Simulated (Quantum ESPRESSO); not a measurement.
**A self-consistent single point of AlB₂ (P6/mmm, 3 atoms in the cell) with Quantum ESPRESSO**

Computed with PBE, PseudoDojo standard norm-conserving (PBE) pseudopotentials (plane waves; Quantum ESPRESSO).

This input was run:

```fortran
&CONTROL
 calculation = 'scf'
 prefix = 'scf'
 outdir = './work'
 pseudo_dir = './'
 tprnfor = .true.
 tstress = .true.
/
&SYSTEM
 ibrav = 4
 celldm(1) = 5.72959992
 celldm(3) = 1.0830562259
 nat = 3
 ntyp = 2
 ecutwfc = 80
 occupations = 'smearing'
 smearing = 'gaussian'
 degauss = 0.0099958
/
&ELECTRONS
 conv_thr = 1.0d-9
 mixing_beta = 0.5
/
ATOMIC_SPECIES
Al    26.9815  Al.upf
B     10.8100  B.upf
ATOMIC_POSITIONS {crystal}
Al    0.00000000    0.00000000    0.00000000
B     0.33333333    0.66666667    0.50000000
B     0.66666667    0.33333333    0.50000000
K_POINTS {automatic}
16 16 13  0 0 0
```

The program printed (abridged):

```
     G-vector sticks info
     --------------------
     sticks:   dense  smooth     PW     G-vecs:    dense   smooth      PW
     Sum         733     733    211                17051    17051    2809

     bravais-lattice index     =            4
     lattice parameter (alat)  =       5.7296  a.u.
     unit-cell volume          =     176.4227 (a.u.)^3
     number of atoms/cell      =            3
     number of atomic types    =            2
     number of electrons       =         9.00
     number of Kohn-Sham states=            9
     kinetic-energy cutoff     =      80.0000  Ry
     charge density cutoff     =     320.0000  Ry
     scf convergence threshold =      1.0E-09
     mixing beta               =       0.5000
     number of iterations used =            8  plain     mixing
     Exchange-correlation= PBE
                           (   1   4   3   4   0   0   0)

     crystal axes: (cart. coord. in units of alat)
               a(1) = (   1.000000   0.000000   0.000000 )
               a(2) = (  -0.500000   0.866025   0.000000 )
               a(3) = (   0.000000   0.000000   1.083056 )

     reciprocal axes: (cart. coord. in units 2 pi/alat)
               b(1) = (  1.000000  0.577350 -0.000000 )
               b(2) = (  0.000000  1.154701  0.000000 )
               b(3) = (  0.000000 -0.000000  0.923313 )

     ./Al.upf
     Pseudo is Norm-conserving + core correction, Zval =  3.0
     Using radial grid of 1876 points,  6 beta functions with:

     ./B.upf
     Pseudo is Norm-conserving + core correction, Zval =  3.0
     Using radial grid of 1534 points,  4 beta functions with:

     atomic species   valence    mass     pseudopotential
     Al                3.00    26.98150     Al( 1.00)
     B                 3.00    10.81000     B ( 1.00)

     24 Sym. Ops., with inversion, found

   Cartesian axes

     site n.     atom                  positions (alat units)
         1        Al     tau(   1) = (   0.0000000   0.0000000   0.0000000  )
         2        B      tau(   2) = (  -0.0000000   0.5773503   0.5415281  )
         3        B      tau(   3) = (   0.5000000   0.2886751   0.5415281  )

     number of k points=   210  Gaussian smearing, width (Ry)=  0.0100

     Number of k-points >= 100: set verbosity='high' to print them.

     Dense  grid:    17051 G-vectors     FFT dimensions: (  36,  36,  36)

     Initial potential from superposition of free atoms

     starting charge       8.9971, renormalised to       9.0000

     Self-consistent Calculation

     iteration #  1     ecut=    80.00 Ry     beta= 0.50
     Davidson diagonalization with overlap
     ethr =  1.00E-02,  avg # of iterations =  3.2

     total energy              =     -16.35284836 Ry
     estimated scf accuracy    <       0.27953040 Ry

     iteration #  2     ecut=    80.00 Ry     beta= 0.50
     Davidson diagonalization with overlap
     ethr =  3.11E-03,  avg # of iterations =  2.0

     total energy              =     -16.40673504 Ry
     estimated scf accuracy    <       0.00320740 Ry

     iteration #  3     ecut=    80.00 Ry     beta= 0.50
     Davidson diagonalization with overlap
     c_bands:  1 eigenvalues not converged
     c_bands:  1 eigenvalues not converged
     c_bands:  1 eigenvalues not converged
     ethr =  3.56E-05,  avg # of iterations =  7.3

     total energy              =     -16.40862792 Ry
     estimated scf accuracy    <       0.00081382 Ry

   [... 4 blocks of this kind left out ...]

     iteration #  8     ecut=    80.00 Ry     beta= 0.50
     Davidson diagonalization with overlap
     ethr =  1.32E-09,  avg # of iterations =  1.3

     total energy              =     -16.40872148 Ry
     estimated scf accuracy    <          8.5E-09 Ry

     iteration #  9     ecut=    80.00 Ry     beta= 0.50
     Davidson diagonalization with overlap
     ethr =  9.43E-11,  avg # of iterations =  2.6

     End of self-consistent calculation

     Number of k-points >= 100: set verbosity='high' to print the bands.

     the Fermi energy is    11.6278 ev

!    total energy              =     -16.40872149 Ry
     estimated scf accuracy    <          2.7E-11 Ry
     smearing contrib. (-TS)   =      -0.00027366 Ry
     internal energy E=F+TS    =     -16.40844782 Ry

     The total energy is F=E-TS. E is the sum of the following terms:
     one-electron contribution =       8.77569058 Ry
     hartree contribution      =       1.25264345 Ry
     xc contribution           =      -7.22131346 Ry
     ewald contribution        =     -19.21546839 Ry

     convergence has been achieved in   9 iterations

     Forces acting on atoms (cartesian axes, Ry/au):

     atom    1 type  1   force =     0.00000000    0.00000000    0.00000000
   [... zero for the other atoms too ...]

     Total force =     0.000000     Total SCF correction =     0.000000

          total   stress  (Ry/bohr**3)                   (kbar)     P=      -35.80
  -0.00035876   0.00000000   0.00000000          -52.78        0.00        0.00
   0.00000000  -0.00035876   0.00000000            0.00      -52.78        0.00
   0.00000000   0.00000000  -0.00001259            0.00        0.00       -1.85

   JOB DONE.
```

The run converged in 9 iterations.

The starting cell has typed, rounded lattice constants, without a prior relaxation at this level. Its lattice was rescaled by a random factor within 2.5 % of one. With a pressure of about -4 GPa the cell is away from its equilibrium volume at this level.

Cost on one core of a shared machine: roughly 70 s.
